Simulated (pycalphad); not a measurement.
# Effect of Al content in Cu-Al

Computed with pycalphad from the COST 507 light-alloy database (1999), at 1 atm. The database dates from 1999; later assessments differ in places, in temperatures and in the compounds included. Phase fractions are per mole of atoms. Diffusion is slow at the low end, where real alloys seldom reach equilibrium.

### Question
One of these alloys has its liquidus at 905 °C, its solidus at 756 °C, and holds ALCU_ZETA 0.84, ALCU_DELTA 0.16 at 277 °C. Which?
A) Cu-11.05Al (at.%)
B) Cu-66.3Al (at.%)
C) Cu-44.2Al (at.%)
D) Cu-22.1Al (at.%)
E) Cu-5.53Al (at.%)

### Answer
C, Cu-44.2Al (at.%). The others: Cu-5.53Al (at.%), liquidus 1084, solidus 1083; Cu-11.05Al (at.%), liquidus 1071, solidus 1067; Cu-22.1Al (at.%), liquidus 1045, solidus 1045; Cu-66.3Al (at.%), liquidus 616, solidus 596

Database names, with the compositions (at.%) that they take in these runs: ALCU_ZETA: Cu 55 Al 45; ALCU_DELTA: Cu 60 Al 40.
